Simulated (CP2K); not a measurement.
Band structure of YIn3 (P1, 4 atoms in the cell).

```yaml
crystal:
  lattice:
    - [4.62564, 0.00000, 0.00000]
    - [0.00000, 4.62564, 0.00000]
    - [0.00000, 0.00000, 4.62564]
  atoms:
    - { symbol: Y, position: [0.99425, 0.99579, 0.00344] }
    - { symbol: In, position: [0.99968, 0.49795, 0.49194] }
    - { symbol: In, position: [0.50436, 0.00722, 0.51319] }
    - { symbol: In, position: [0.50171, 0.49904, 0.99144] }
```

Level of theory: PBEsol, GPW, DZVP-MOLOPT-SR-GTH basis, GTH-PBE potentials (GTH_POTENTIALS) (CP2K).

Settings: CUTOFF = 500 Ry; REL_CUTOFF = 60 Ry; SMEAR/METHOD = FERMI_DIRAC; ELECTRONIC_TEMPERATURE = 1160.45 K; KPOINTS/SCHEME = MONKHORST-PACK 4 4 4; GAMMA_CENTERED = T; XC_FUNCTIONAL = PBE:PBESOL; Y/BASIS_SET = DZVP-MOLOPT-SR-GTH-q11; Y/POTENTIAL = GTH-PBE-q11; In/BASIS_SET = DZVP-MOLOPT-SR-GTH-q13; In/POTENTIAL = GTH-PBE-q13; METHOD = GPW; EPS_DEFAULT = 1e-10; EXTRAPOLATION = USE_GUESS.

The starting cell comes from a database of computed structures (which also holds hypothetical and non-ambient phases and stackings), without a prior relaxation at this level. Its atoms were displaced at random from the sites of space group no. 221. Values carry the incompleteness of an atom-centred basis. The potentials were made for another functional than the one used.

Levels in eV from the Fermi level, bands 22 to 27:
```
point     22     23     24     25     26    27
-----  -----  -----  -----  -----  -----  ----
Γ      -2.94  -1.66  -1.65  -1.63   1.96  1.97
X      -1.62  -1.52  -1.45  -1.11   1.34  1.38
M      -5.55  -3.82  -0.46  -0.46   1.15  1.88
R      -5.02  -3.75  -2.48  -2.47  -2.46  1.76
```

Bands cross the Fermi level along this path, so the cell is metallic at this level.

Higher empty bands are left out: an atom-centred basis made for the valence describes them poorly.
